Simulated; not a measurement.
## meta-phenylene with acetylide ends, between Au (111) faces with adatoms

Aim: how well does this molecule conduct, and through which levels?

Calculated with an electronic-structure code; DFT PBE, plane waves, PAW; relaxation of a junction, electrodes held but for their tips, in the first sound run; inputs show where later runs differ.

### Step 1. Starting point

The cell holds 61 atoms: 47 Au, 10 C and 4 H. Its edges and angles: a = 8.825 Å, b = 8.825 Å, c = 24.597 Å, α = 90.0°, β = 90.0°, γ = 60.0°. Electrodes: Au (111) 3x3 face with an adatom; the apex atoms were set 10.523 Å apart; the free molecule is C#Cc1cccc(C#C)c1. Regions: lower lead, 28 atoms (28 Au); bridge, 14 atoms (10 C and 4 H); upper lead, 19 atoms (19 Au). The structure is stacked along c, and the current runs across the ab planes.

### Step 2. Relaxing the junction

The bridge and the electrodes' tips relax, while 45 atoms stay at the lead's spacing, so that the ends still repeat as a lead.

Contents of input.yaml:

```yaml
crystal:
  lattice:
    - [8.8246926292, 0.0, 0.0]
    - [4.4123463146, 7.6424079975, 0.0]
    - [0.0, 0.0, 24.5972318512]
  atoms:
    - { symbol: Au, position: [0.833333333, 0.833333333, 0.0] }
    - { symbol: Au, position: [0.833333333, 0.166666667, 0.0] }
    - { symbol: Au, position: [0.833333333, 0.5, 0.0] }
    - { symbol: Au, position: [0.166666667, 0.833333333, 0.0] }
    - { symbol: Au, position: [0.166666667, 0.166666667, 0.0] }
    - { symbol: Au, position: [0.166666667, 0.5, 0.0] }
    - { symbol: Au, position: [0.5, 0.833333333, 0.0] }
    - { symbol: Au, position: [0.5, 0.166666667, 0.0] }
    - { symbol: Au, position: [0.5, 0.5, 0.0] }
    - { symbol: Au, position: [0.944444444, 0.944444444, 0.097644204] }
    - { symbol: Au, position: [0.944444444, 0.277777778, 0.097644204] }
    - { symbol: Au, position: [0.944444444, 0.611111111, 0.097644204] }
    - { symbol: Au, position: [0.277777778, 0.944444444, 0.097644204] }
    - { symbol: Au, position: [0.277777778, 0.277777778, 0.097644204] }
    - { symbol: Au, position: [0.277777778, 0.611111111, 0.097644204] }
    - { symbol: Au, position: [0.611111111, 0.944444444, 0.097644204] }
    - { symbol: Au, position: [0.611111111, 0.277777778, 0.097644204] }
    - { symbol: Au, position: [0.611111111, 0.611111111, 0.097644204] }
    - { symbol: Au, position: [0.055555556, 0.055555556, 0.195288408] }
    - { symbol: Au, position: [0.055555556, 0.388888889, 0.195288408] }
    - { symbol: Au, position: [0.055555556, 0.722222222, 0.195288408] }
    - { symbol: Au, position: [0.388888889, 0.055555556, 0.195288408] }
    - { symbol: Au, position: [0.388888889, 0.388888889, 0.195288408] }
    - { symbol: Au, position: [0.388888889, 0.722222222, 0.195288408] }
    - { symbol: Au, position: [0.722222222, 0.055555556, 0.195288408] }
    - { symbol: Au, position: [0.722222222, 0.388888889, 0.195288408] }
    - { symbol: Au, position: [0.722222222, 0.722222222, 0.195288408] }
    - { symbol: Au, position: [0.5, 0.5, 0.286097517] }
    - { symbol: C, position: [0.615944424, 0.499999875, 0.358120131] }
    - { symbol: C, position: [0.683926614, 0.499999828, 0.4004107] }
    - { symbol: C, position: [0.764875178, 0.499999803, 0.450814112] }
    - { symbol: C, position: [0.923210038, 0.499999789, 0.450862148] }
    - { symbol: C, position: [0.002361503, 0.49999985, 0.499999929] }
    - { symbol: C, position: [0.923210388, 0.499999777, 0.54913778] }
    - { symbol: C, position: [0.764875541, 0.499999767, 0.549185964] }
    - { symbol: C, position: [0.685636436, 0.499999831, 0.500000072] }
    - { symbol: C, position: [0.683927249, 0.499999752, 0.599589434] }
    - { symbol: C, position: [0.615944981, 0.499999832, 0.64187998] }
    - { symbol: H, position: [0.985582918, 0.499999795, 0.41272928] }
    - { symbol: H, position: [0.125532465, 0.499999962, 0.499999873] }
    - { symbol: H, position: [0.985583601, 0.499999795, 0.587270575] }
    - { symbol: H, position: [0.562396594, 0.499999941, 0.500000133] }
    - { symbol: Au, position: [0.5, 0.5, 0.713902483] }
    - { symbol: Au, position: [0.277777778, 0.277777778, 0.804711592] }
    - { symbol: Au, position: [0.277777778, 0.611111111, 0.804711592] }
    - { symbol: Au, position: [0.277777778, 0.944444444, 0.804711592] }
    - { symbol: Au, position: [0.611111111, 0.277777778, 0.804711592] }
    - { symbol: Au, position: [0.611111111, 0.611111111, 0.804711592] }
    - { symbol: Au, position: [0.611111111, 0.944444444, 0.804711592] }
    - { symbol: Au, position: [0.944444444, 0.277777778, 0.804711592] }
    - { symbol: Au, position: [0.944444444, 0.611111111, 0.804711592] }
    - { symbol: Au, position: [0.944444444, 0.944444444, 0.804711592] }
    - { symbol: Au, position: [0.388888889, 0.388888889, 0.902355796] }
    - { symbol: Au, position: [0.388888889, 0.722222222, 0.902355796] }
    - { symbol: Au, position: [0.388888889, 0.055555556, 0.902355796] }
    - { symbol: Au, position: [0.722222222, 0.388888889, 0.902355796] }
    - { symbol: Au, position: [0.722222222, 0.722222222, 0.902355796] }
    - { symbol: Au, position: [0.722222222, 0.055555556, 0.902355796] }
    - { symbol: Au, position: [0.055555556, 0.388888889, 0.902355796] }
    - { symbol: Au, position: [0.055555556, 0.722222222, 0.902355796] }
    - { symbol: Au, position: [0.055555556, 0.055555556, 0.902355796] }
kpoints:
  mp_grid: { grid: [2, 2, 1] }
scf:
  occupations: { method: fermi_dirac, width: 0.1 }
hamiltonian:
  xc: pbe
relax:
  constraints:
    - { sites: [0, 1, 2, 3, 4, 5, 6, 7, 8, 9, 10, 11, 12, 13, 14, 15, 16, 17, 18, 19, 20, 21, 22, 23, 24, 25, 26, 43, 44, 45, 46, 47, 48, 49, 50, 51, 52, 53, 54, 55, 56, 57, 58, 59, 60] }
  f_tol: 0.05
  max_steps: 35
```

Command:

```console
dft run input.yaml --threads 8 --pin off --max-ram 16384MiB --backend cpu --events-out ev --progress --plain --runs-dir out
```

Numbers of over 12 decimals in the logs are rounded to 6 here.

What it wrote:

```text
Warning: the atoms were moved onto the symmetric positions of the space group found under crystal.symmetry.tolerance 1.0e-5 (fractional; no operation is sought that the atoms, as they stand in a round, miss by more than twice it, and no atom is moved by as much as it), and the run uses the moved positions. Before a round's move an operation carried an atom to 7.49e-6 Å from where it should land, the largest such dist [...]
Engine: dft, aarch64-unknown-linux-gnu
Pseudopotentials: kind: paw
Pseudopotential: Au, paw, valence charge 19, recommended cutoff 420 eV (normal), Au.paw
Pseudopotential: C, paw, valence charge 4, recommended cutoff 420 eV (normal), C.paw
Pseudopotential: H, paw, valence charge 1, recommended cutoff 420 eV (normal), H.paw
Functional definition: PBE
  parameter kappa = 0.804
  parameter beta = 0.066725
  exchange = pbe_x(kappa = kappa, mu = beta*pi^2/3)
  correlation = pbe_c(beta = beta)
Crystal: 61 atoms, lattice volume = 1658.884 Å³
Basis set: ecut = 420 eV, 32405 PW (Γ), exchange–correlation on 120×120×360 points (8 copies of the dense FFT grid, shifted against one another)
Bands: 563, of which v1, the nominal top of the filled ones, is band 469 counted from 1 (468 counted from 0)
Symmetry: 2 space group operations
Space group: C2 (ITA 5), of the structure as read, at distance tolerance 1.2e-4 Å
k-points: 3 of 4
Non-local potential: Au, projectors of the file, l = 0: 3, l = 1: 2, l = 2: 2, l = 3: 1
Non-local potential: C, projectors of the file, l = 0: 2, l = 1: 2, l = 2: 1
Non-local potential: H, projectors of the file, l = 0: 2, l = 1: 1
PAW form: soft (Blöchl's): semilocal exchange-correlation on the pseudo side does not see the compensation charge
PAW one-centre angular grid: Au, 590 points (default); XC on 64 Gauss nodes
PAW one-centre angular grid: C, 110 points (default); XC on 64 Gauss nodes
PAW one-centre angular grid: H, 110 points (default); XC on 64 Gauss nodes
Initial density: superposition of atomic densities (neutral atoms: chi_scale 0, normalization atom), corrected by the library's trained network
Initial wavefunctions: pseudopotential atomic-orbital guess
Functional: x = pbe(κ = 0.804, μ = 0.219515), c = pbe(β = 0.066725)
SCF iter   1: F=—  HF=-620577.837365 eV  |F-HF|=—  |Δ(HF+E_count)|=         —  Δρ=5.07e-3  dr2=7.07e0  ethr=1.77e-3  ⟨swp⟩=6.0  Hψ=6365  notcnv=0  defer=41
preconditioner: auto → LDOS  [metal: Δε(μ)=0.057 eV  Ē_g=8.931 eV  σ=0.100 eV  W_gap=0.14  n_scr=438 (ndim 8)  ℏωp=21.6 eV  f_vac=0.389  D(μ)=34.32/eV (n_scr^D=200)  β→1.0]
SCF iter   2: F=—  HF=-620577.663008 eV  |F-HF|=—  |Δ(HF+E_count)|=   1.74e-1  Δρ=9.13e-3  dr2=1.16e1  ethr=7.55e-4  ⟨swp⟩=2.0  Hψ=2754  notcnv=0  defer=193
SCF iter   3: F=—  HF=-620577.265003 eV  |F-HF|=—  |Δ(HF+E_count)|=   3.98e-1  Δρ=2.27e-3  dr2=4.54e-1  ethr=7.55e-4  ⟨swp⟩=1.0  Hψ=1944  notcnv=0  defer=183
SCF iter   4: F=—  HF=-620577.232986 eV  |F-HF|=—  |Δ(HF+E_count)|=   3.20e-2  Δρ=1.30e-3  dr2=2.87e-1  ethr=4.85e-5  ⟨swp⟩=2.0  Hψ=2400  notcnv=0  defer=183
SCF iter   5: F=—  HF=-620577.214345 eV  |F-HF|=—  |Δ(HF+E_count)|=   1.86e-2  Δρ=5.79e-4  dr2=2.14e-2  ethr=3.06e-5  ⟨swp⟩=2.0  Hψ=2377  notcnv=0  defer=183
SCF iter   6: F=—  HF=-620577.215011 eV  |F-HF|=—  |Δ(HF+E_count)|=   6.66e-4  Δρ=3.84e-4  dr2=1.91e-2  ethr=2.29e-6  ⟨swp⟩=2.0  Hψ=2769  notcnv=0  defer=181
SCF iter   7: F=—  HF=-620577.213848 eV  |F-HF|=—  |Δ(HF+E_count)|=   1.16e-3  Δρ=1.82e-4  dr2=5.40e-3  ethr=2.04e-6  ⟨swp⟩=2.0  Hψ=2238  notcnv=0  defer=181
SCF iter   8: F=—  HF=-620577.213446 eV  |F-HF|=—  |Δ(HF+E_count)|=   4.01e-4  Δρ=6.99e-5  dr2=8.38e-4  ethr=5.76e-7  ⟨swp⟩=2.0  Hψ=2290  notcnv=0  defer=181
SCF iter   9: F=—  HF=-620577.213401 eV  |F-HF|=—  |Δ(HF+E_count)|=   4.53e-5  Δρ=4.41e-5  dr2=3.77e-4  ethr=8.95e-8  ⟨swp⟩=2.0  Hψ=2300  notcnv=0  defer=181
SCF iter  10: F=—  HF=-620577.213377 eV  |F-HF|=—  |Δ(HF+E_count)|=   2.38e-5  Δρ=2.14e-5  dr2=8.96e-5  ethr=4.03e-8  ⟨swp⟩=1.7  Hψ=1557  notcnv=0  defer=180
SCF iter  11: F=-620577.213369 eV  HF=-620577.213370 eV  |F-HF|=9.61e-7  |Δ(HF+E_count)|=   7.17e-6  Δρ=5.96e-6  dr2=1.15e-6  ethr=6.67e-9  ⟨swp⟩=3.0  Hψ=3816  notcnv=0
SCF 1 converged in 11 iterations: F = -620577.213369 eV  dr2 = 1.15e-6
  greatest PAW one-centre occupation: 1.000 electrons in one spin orbital (limit 2), on the Au atom at site 44 (counted from 0), in its partial waves of l = 0
relax step   1: F+E_penalty+E_count = -620577.21336904 eV  Δ(F+E_penalty+E_count) = +0.000e0 eV  max|allowed force component| = 3.508e0 eV/Å  Δτ_max = 0.0000 Å  (11 SCF iters, dr2 threshold 6.25e-5 eV, accepted)
Initial density: handed on by an earlier stage of this run
Initial wavefunctions: those handed on with the density
iter 1 solved again at ethr=1.91e-4 eV; its pass at ethr=3.10e-3 eV (dr2=1.79e0 eV) is discarded
SCF iter   1: F=—  HF=-620577.819497 eV  |F-HF|=—  |Δ(HF+E_count)|=         —  Δρ=1.16e-2  dr2=1.83e0  ethr=1.91e-4  ⟨swp⟩=2.0  Hψ=6334  notcnv=0  defer=166
preconditioner: auto → LDOS  [metal: Δε(μ)=0.105 eV  Ē_g=9.078 eV  σ=0.100 eV  W_gap=0.25  n_scr=438 (ndim 8)  ℏωp=21.6 eV  f_vac=0.390  D(μ)=32.37/eV (n_scr^D=188)  β→1.0]
SCF iter   2: F=—  HF=-620577.550175 eV  |F-HF|=—  |Δ(HF+E_count)|=   2.69e-1  Δρ=3.75e-3  dr2=2.88e-1  ethr=1.91e-4  ⟨swp⟩=3.0  Hψ=3275  notcnv=0  defer=166
SCF iter   3: F=—  HF=-620577.490449 eV  |F-HF|=—  |Δ(HF+E_count)|=   5.97e-2  Δρ=1.11e-3  dr2=3.39e-2  ethr=3.08e-5  ⟨swp⟩=3.0  Hψ=3131  notcnv=0  defer=180
SCF iter   4: F=—  HF=-620577.484072 eV  |F-HF|=—  |Δ(HF+E_count)|=   6.38e-3  Δρ=3.44e-4  dr2=3.64e-3  ethr=3.61e-6  ⟨swp⟩=2.3  Hψ=2396  notcnv=0  defer=180
SCF iter   5: F=—  HF=-620577.483325 eV  |F-HF|=—  |Δ(HF+E_count)|=   7.47e-4  Δρ=9.33e-5  dr2=3.13e-4  ethr=3.88e-7  ⟨swp⟩=3.0  Hψ=2631  notcnv=0  defer=180
SCF iter   6: F=-620577.483265 eV  HF=-620577.483316 eV  |F-HF|=5.15e-5  |Δ(HF+E_count)|=   8.92e-6  Δρ=4.60e-5  dr2=6.56e-5  ethr=1.07e-8  ⟨swp⟩=3.0  Hψ=5868  notcnv=0
SCF 2 converged in 6 iterations: F = -620577.483265 eV  dr2 = 6.56e-5
relax step   2: F+E_penalty+E_count = -620577.48326489 eV  Δ(F+E_penalty+E_count) = -2.699e-1 eV  max|allowed force component| = 5.458e-1 eV/Å  Δτ_max = 0.1302 Å  (6 SCF iters, dr2 threshold 1.00e-4 eV, accepted)
SCF iter   1: F=—  HF=-620577.687853 eV  |F-HF|=—  |Δ(HF+E_count)|=         —  Δρ=8.35e-3  dr2=6.13e-1  ethr=1.24e-3  ⟨swp⟩=4.3  Hψ=4257  notcnv=0  defer=162
preconditioner: auto → LDOS  [metal: Δε(μ)=0.159 eV  Ē_g=9.069 eV  σ=0.100 eV  W_gap=0.36  n_scr=438 (ndim 8)  ℏωp=21.6 eV  f_vac=0.390  D(μ)=31.77/eV (n_scr^D=188)  β→1.0]
[...]
Fermi energy:    7.699145 eV
--- Per-component energies (eV) ---
  E_band       = -20924.727967
  E_kinetic    = 29326.509504
  E_local      = -1007840.672120  (includes V_loc(G=0)·N_el)
  E_nonlocal   = 3777.902680
  E_hartree    = 492202.227580
  E_xc         = -11192.841973
  E_vxc        = -13520.581178  (∫ρ·V_xc dr)
  E_paw        = -457214.456368  (= ΣΔE_a)
  E_vpaw       = -17072.449744  (= ΣTr[D̂ρ^β])
  E_aug_tail   = 0.060270  (compensation charges beyond the density's cutoff)
  E_ewald      = 330364.748442
  E_smearing   = -1.016158  (= −TS)
  E_closure    = 0.000000  (closes the sum)
  Σ components = -620577.538142   (vs F -620577.538142, Δ=0.00e0)
--- Forces (eV/Å), atoms counted from 1 ---
  atom   1  Au    -0.01558316    -0.00009735    -0.00358279
  atom   2  Au     0.00803582     0.00272415    -0.00421678
  atom   3  Au     0.00211870     0.00000000     0.00000000
  atom   4  Au     0.00503127     0.00521964    -0.00447968
  atom   5  Au    -0.01558316     0.00009735     0.00358279
  atom   6  Au    -0.00215756     0.00000000    -0.00000000
  atom   7  Au     0.00803582    -0.00272415     0.00421678
  atom   8  Au     0.00503127    -0.00521964     0.00447968
  atom   9  Au     0.00157921     0.00000000    -0.00000000
  atom  10  Au    -0.01459928    -0.00228844    -0.22971089
  atom  11  Au    -0.04603400     0.03031330    -0.17201820
  atom  12  Au    -0.00596532     0.00977691    -0.23010040
  atom  13  Au     0.00721663    -0.05646023    -0.17842404
  atom  14  Au     0.05254662     0.02580652    -0.19059402
  atom  15  Au     0.00257767    -0.01262083    -0.32717966
  atom  16  Au     0.00551081    -0.00427527    -0.21843612
  atom  17  Au    -0.01610191    -0.00240261    -0.31520054
  atom  18  Au     0.00346280     0.00965199    -0.30220649
  atom  19  Au     0.00057723     0.01190206     0.09640870
  atom  20  Au    -0.02516931    -0.00378185     0.08385213
  atom  21  Au    -0.05203276     0.03294254     0.14992144
  atom  22  Au    -0.01058761    -0.01321500     0.07344262
  atom  23  Au    -0.21545984    -0.05362622     0.16634656
  atom  24  Au    -0.09223519     0.26523585     0.13189016
  atom  25  Au     0.00590489    -0.10192306     0.12562884
  atom  26  Au     0.28053085    -0.20168125     0.07262108
  atom  27  Au     0.11945178     0.06630126     0.10029819
  atom  28  Au     0.01514216    -0.00124819     0.01357766
  atom  29  C     -0.04895440     0.00542076     0.00222429
  atom  30  C      0.03109936    -0.00652763    -0.04465852
  atom  31  C      0.02767436     0.01237367     0.03118349
  atom  32  C     -0.02192894    -0.00905696    -0.00536532
  atom  33  C      0.01060435     0.00000000    -0.00000000
  atom  34  C     -0.02192894     0.00905696     0.00536532
  atom  35  C      0.02767436    -0.01237367    -0.03118349
  atom  36  C     -0.01138214     0.00000000     0.00000000
  atom  37  C      0.03109936     0.00652763     0.04465852
  atom  38  C     -0.04895440    -0.00542076    -0.00222429
  atom  39  H      0.00103015     0.00301325     0.00251354
  atom  40  H     -0.00375653     0.00000000     0.00000000
[...]
atom  50  Au     0.11945178    -0.06630126    -0.10029819
  atom  51  Au    -0.02516931     0.00378185    -0.08385213
  atom  52  Au    -0.01058761     0.01321500    -0.07344262
  atom  53  Au     0.00257767     0.01262083     0.32717966
  atom  54  Au    -0.01610191     0.00240261     0.31520054
  atom  55  Au    -0.01459928     0.00228844     0.22971089
  atom  56  Au     0.00346280    -0.00965199     0.30220649
  atom  57  Au    -0.04603400    -0.03031330     0.17201820
  atom  58  Au     0.00721663     0.05646023     0.17842404
  atom  59  Au    -0.00596532    -0.00977691     0.23010040
  atom  60  Au     0.05254662    -0.02580652     0.19059402
  atom  61  Au     0.00551081     0.00427527     0.21843612
  max |Σ_I F_I| component: 6.25e-5 eV/Å
--- Relaxed structure (6 steps of the walk, 6 accepted, 0 SCFs on fresh bases) ---
  F+E_penalty+E_count = -620577.53814247 eV   max|allowed force component| = 4.895e-2 eV/Å
  atoms:
    - { symbol: Au, position: [0.8333333335, 0.833333, -5.94924838092437e-17] }
    - { symbol: Au, position: [0.833333, 0.166667, -5.94924838092437e-17] }
    - { symbol: Au, position: [0.833333, 0.500000, -5.94924838092437e-17] }
    - { symbol: Au, position: [0.166666667, 0.833333, -5.94924838092437e-17] }
    - { symbol: Au, position: [0.166667, 0.166667, -5.94924838092437e-17] }
    - { symbol: Au, position: [0.166667, 0.500000, -5.94924838092437e-17] }
    - { symbol: Au, position: [0.500000, 0.833333, -5.94924838092437e-17] }
    - { symbol: Au, position: [0.500000, 0.166667, -5.94924838092437e-17] }
    - { symbol: Au, position: [0.500000, 0.500000, -5.94924838092437e-17] }
    - { symbol: Au, position: [0.944444, 0.944444, 0.097644] }
    - { symbol: Au, position: [0.944444, 0.277777778, 0.097644] }
    - { symbol: Au, position: [0.944444, 0.611111111, 0.097644] }
    - { symbol: Au, position: [0.277778, 0.944444, 0.097644] }
    - { symbol: Au, position: [0.277778, 0.277777778, 0.097644] }
    - { symbol: Au, position: [0.277778, 0.611111111, 0.097644] }
    - { symbol: Au, position: [0.6111111115, 0.944444, 0.097644] }
    - { symbol: Au, position: [0.611111, 0.277777778, 0.097644] }
    - { symbol: Au, position: [0.611111111, 0.611111111, 0.097644] }
    - { symbol: Au, position: [0.055556, 0.055556, 0.195288] }
    - { symbol: Au, position: [0.055556, 0.388889, 0.195288] }
    - { symbol: Au, position: [0.055556, 0.722222222, 0.195288] }
    - { symbol: Au, position: [0.388889, 0.055556, 0.195288] }
    - { symbol: Au, position: [0.388889, 0.388889, 0.195288] }
    - { symbol: Au, position: [0.388889, 0.722222222, 0.195288] }
    - { symbol: Au, position: [0.722222, 0.055556, 0.195288] }
    - { symbol: Au, position: [0.722222, 0.388889, 0.195288] }
    - { symbol: Au, position: [0.722222, 0.722222222, 0.195288] }
    - { symbol: Au, position: [0.498170, 0.498007, 0.283684] }
    - { symbol: C, position: [0.581741, 0.501327, 0.356607] }
    - { symbol: C, position: [0.649332, 0.501024, 0.400469] }
    - { symbol: C, position: [0.729217, 0.500388, 0.450361] }
    - { symbol: C, position: [0.889755, 0.500352, 0.450862] }
    - { symbol: C, position: [-0.031867, 0.500000, 0.500000] }
    - { symbol: C, position: [0.890106, 0.499648, 0.549138] }
    - { symbol: C, position: [0.729605, 0.499612, 0.549639] }
    - { symbol: C, position: [0.650701, 0.500000, 0.500000] }
    - { symbol: C, position: [0.650357, 0.498976, 0.599531] }
    - { symbol: C, position: [0.583068, 0.498673, 0.643393] }
    - { symbol: H, position: [0.950468, 0.500466, 0.412325] }
    - { symbol: H, position: [0.091668, 0.500000, 0.5] }
    - { symbol: H, position: [0.950935, 0.499534, 0.587675] }
    - { symbol: H, position: [0.527370, 0.500000, 0.500000] }
    - { symbol: Au, position: [0.496177, 0.501993, 0.716316] }
    - { symbol: Au, position: [0.277778, 0.277777778, 0.804712] }
    - { symbol: Au, position: [0.277778, 0.611111111, 0.804712] }
    - { symbol: Au, position: [0.277778, 0.944444, 0.804712] }
    - { symbol: Au, position: [0.611111, 0.277777778, 0.804712] }
    - { symbol: Au, position: [0.611111111, 0.611111111, 0.804712] }
    - { symbol: Au, position: [0.6111111115, 0.944444, 0.804712] }
    - { symbol: Au, position: [0.944444, 0.277777778, 0.804712] }
    - { symbol: Au, position: [0.944444, 0.611111111, 0.804712] }
    - { symbol: Au, position: [0.944444, 0.944444, 0.804712] }
    - { symbol: Au, position: [0.388889, 0.388889, 0.902356] }
    - { symbol: Au, position: [0.388889, 0.722222222, 0.902356] }
    - { symbol: Au, position: [0.388889, 0.055556, 0.902356] }
    - { symbol: Au, position: [0.722222, 0.388889, 0.902356] }
    - { symbol: Au, position: [0.722222, 0.722222222, 0.902356] }
    - { symbol: Au, position: [0.722222, 0.055556, 0.902356] }
    - { symbol: Au, position: [0.055556, 0.388889, 0.902356] }
    - { symbol: Au, position: [0.055556, 0.722222222, 0.902356] }
    - { symbol: Au, position: [0.055556, 0.055556, 0.902356] }
[key lines of the parts left out:]
SCF converged after 4 iterations
Free energy (F): -620577.538142 eV
```

Elapsed: 3.7 min, on 8 threads of Arm Neoverse V2, shared host; peak memory 9.7 GiB.

Relaxation path:

```csv
step,energy less that of the first step (eV),largest force component (eV/Å)
1,0.0000,3.5078
2,-0.2699,0.5458
3,-0.3125,0.3209
4,-0.3218,0.1635
5,-0.3248,0.0479
6,-0.3248,0.0490
```

The run keeps the 2 symmetry operations that it works with, so distortions that break them were not tested.

The atoms that moved most (Å):

```csv
atom,dx,dy,dz,length
C35,-0.313,-0.003,0.011,0.313
C31,-0.313,0.003,-0.011,0.313
H42,-0.309,0.000,0.000,0.309
C36,-0.308,0.000,0.000,0.308
H41,-0.308,-0.004,0.010,0.308
H39,-0.308,0.004,-0.010,0.308
C33,-0.302,0.000,0.000,0.302
C37,-0.301,-0.008,-0.001,0.301
```

This step gave:

```yaml
energy_at_zero_smearing: -620577.0301 eV
```

The largest force component on a free atom ends at 0.049 eV/Å, under the limit of 0.05. The apex atoms end 10.64 Å apart, and their nearest bridge atoms lie at 1.95 Å (Au–C) and 1.95 Å (Au–C).

[end of part 1 of 3]

[Logs are printed without paths, hosts, clocks, repeated set-up lines and the standing remarks that a program may print on its own settings, such as how far it seeks lower states.]

[Hosts, paths, dates, database ids (printed as entryN), source tags and the programs' standing remarks are cut or masked in the printed files.]
